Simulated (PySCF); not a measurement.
Gas-phase reaction: 2 SiH + 5 C2H6 → 2 CH3SiH3 + 2 C4H10 (n-butane)

Method: PySCF energies plus ideal-gas RRHO corrections (1 bar). S°(298 K) at PBE0/def2-TZVP differs from the NASA 1993 table for C4H10 (n-butane) (-9 J/mol/K); whether the harmonic model or the table's entry is off was not settled. † marks an energy on the PBE0/def2-TZVP geometry and frequencies; other levels use their own. CCSD(T) freezes the core. 6-31G* has spherical d functions here. Open shells (unrestricted): SiH (multiplicity 2, electronic degeneracy 4); the rest are closed-shell singlets. Spin-orbit splitting is ignored; it lowers the true energy and changes the entropy of SiH. B3LYP is the form with VWN-RPA correlation. CCSD(T) isn't extrapolated to the basis-set limit. The harmonic model lacks anharmonicity and excited electronic states, which grow with temperature; levels with a mode under 35 cm⁻¹ are left out. Internal rotation in C2H6, CH3SiH3, C4H10 (n-butane) is treated as a harmonic vibration of one conformer, which makes the entropy rough.

ΔH° and ΔS° at 298 K: B3LYP/def2-TZVP† -568 kJ, -423 J/K; CCSD(T)/def2-SVP† -580 kJ, -423 J/K; HF/6-31G* -470 kJ, -429 J/K; HF/def2-TZVP† -491 kJ, -423 J/K.

Problem. With the heat capacities included, give log10 K (1 bar) at 500, 600, 1000, 1600, 1800 K from B3LYP/def2-TZVP†, CCSD(T)/def2-SVP†, HF/6-31G*, HF/def2-TZVP†.

Solution. 
```json
[
 {"T (K)": "500", "B3LYP/def2-TZVP†": "37.3", "CCSD(T)/def2-SVP†": "38.5", "HF/6-31G*": "26.8", "HF/def2-TZVP†": "29.3"},
 {"T (K)": "600", "B3LYP/def2-TZVP†": "27.5", "CCSD(T)/def2-SVP†": "28.5", "HF/6-31G*": "18.7", "HF/def2-TZVP†": "20.8"},
 {"T (K)": "1000", "B3LYP/def2-TZVP†": "8.3", "CCSD(T)/def2-SVP†": "8.9", "HF/6-31G*": "2.8", "HF/def2-TZVP†": "4.3"},
 {"T (K)": "1600", "B3LYP/def2-TZVP†": "-2.1", "CCSD(T)/def2-SVP†": "-1.7", "HF/6-31G*": "-5.7", "HF/def2-TZVP†": "-4.6"},
 {"T (K)": "1800", "B3LYP/def2-TZVP†": "-3.9", "CCSD(T)/def2-SVP†": "-3.6", "HF/6-31G*": "-7.2", "HF/def2-TZVP†": "-6.2"}
]
```
